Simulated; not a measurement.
A self-consistent single point of LaRh₂Sb₂ (P1, 5 atoms in the cell) with the unnamed code.

Method: PBE (plane waves, PAW; the unnamed code).

```yaml
crystal:
  lattice:
    - [-2.21176, 2.21176, 7.27201]
    - [2.21176, -2.21176, 7.27201]
    - [2.21176, 2.21176, -7.27201]
  atoms:
    - { symbol: La, position: [0.00978, 0.98193, 0.99355] }
    - { symbol: Rh, position: [0.76140, 0.26553, 0.51437] }
    - { symbol: Rh, position: [0.23441, 0.76798, 0.49578] }
    - { symbol: Sb, position: [0.35075, 0.32519, 0.97999] }
    - { symbol: Sb, position: [0.64366, 0.65936, 0.01631] }
```

Reference input (self-consistent single point, DFT, PBE, plane waves, default PAW files): basis.ecutwfc = 420 eV; kpoints.mp_grid.grid = 5 5 7; hamiltonian.xc = pbe; hamiltonian.pseudopotentials = {kind: paw} (the program's default PAW files); scf.occupations.method = gaussian; scf.occupations.width = 0.272 eV. This run's input differs from it in these lines:

Input for the unnamed code:
```diff
@@ -15,3 +15,3 @@
 kpoints:
-  mp_grid: { grid: [5, 5, 7] }
+  mp_grid: { grid: [4, 4, 5] }
 hamiltonian:
```

Output (repeated stretches shortened):

```
SCF iter   1: F=—  HF=-32026.956783 eV  |F-HF|=—  |Δ(HF+E_count)|=         —  Δρ=3.49e-3  dr2=1.79e-2  ethr=1.77e-3  ⟨swp⟩=5.8  Hψ=6275  notcnv=0
all-band conjugate gradients solve this SCF's bands
preconditioner: auto → Kerker (q_TF=auto, 2.452 Å⁻¹)
SCF iter   2: F=—  HF=-32026.957233 eV  |F-HF|=—  |Δ(HF+E_count)|=   4.50e-4  Δρ=1.61e-3  dr2=4.18e-3  ethr=2.38e-5  ⟨swp⟩=2.0  Hψ=3803  notcnv=0
   [... lines left out ...]
SCF iter   5: F=—  HF=-32026.956856 eV  |F-HF|=—  |Δ(HF+E_count)|=   2.11e-6  Δρ=6.51e-5  dr2=1.41e-5  ethr=8.54e-8  ⟨swp⟩=2.0  Hψ=3391  notcnv=0
SCF iter   6: F=—  HF=-32026.956855 eV  |F-HF|=—  |Δ(HF+E_count)|=   8.67e-7  Δρ=2.26e-5  dr2=1.55e-6  ethr=1.89e-8  ⟨swp⟩=2.0  Hψ=2641  notcnv=0
SCF iter   7: F=—  HF=-32026.956855 eV  |F-HF|=—  |Δ(HF+E_count)|=   5.34e-8  Δρ=8.16e-6  dr2=1.68e-7  ethr=2.07e-9  ⟨swp⟩=2.0  Hψ=3193  notcnv=0
SCF iter   8: F=-32026.956855 eV  HF=-32026.956855 eV  |F-HF|=3.11e-9  |Δ(HF+E_count)|=   1.76e-8  Δρ=3.32e-6  dr2=2.49e-8  ethr=1.33e-10  ⟨swp⟩=7.3  Hψ=8134  notcnv=0
SCF 1 converged in 8 iterations: F = -32026.956855 eV  dr2 = 2.49e-8
Free energy (F): -32026.956855 eV
Internal energy: -32026.754556 eV  (E = F + TS)
E sigma→0 (E₀):  -32026.855706 eV
Entropy (-TS):   -0.202299 eV (-40.460 meV/atom)
Fermi energy:    11.073796 eV
--- Forces (eV/Å), atoms counted from 1 ---
  atom   1  La    -0.03222417     0.02342086    -0.02088450
  atom   2  Rh     0.13922617    -0.27533423    -0.76654895
  atom   3  Rh    -1.32317727     0.46385184    -0.85878380
  atom   4  Sb     1.29492069     0.10533083     1.37164848
  atom   5  Sb    -0.07872744    -0.31727362     0.27467660
--- Stress (GPa, compression-positive) ---
       -7.555373       0.112565       2.334510
        0.112564      -7.703823       0.655866
        2.334510       0.655865      -9.337339
  P = ⅓ Tr σ = -8.1988 GPa (-81.988 kbar)
  The stress holds the Pulay correction. Without it, at fixed plane waves, as pw.x and ABINIT print it: P = -8.2391 GPa
```

The run converged in 8 iterations. Against the reference run the free energy is nearly the same (within 1 meV/atom), the pressure moves little (-8.22 to -8.20 GPa) and the largest force goes from 1.902 to 1.889 eV/Å.

The starting cell was generated: these elements placed on a structure prototype, without a prior relaxation; it need not be a known phase or ordering of this composition. Its atoms were displaced at random. Spin polarisation is off. With a pressure of about -8 GPa the cell is away from its equilibrium volume at this level. Forces in this geometry exceed 1 eV/Å. The unnamed code's pressure includes its estimate of the finite-basis (Pulay) stress.
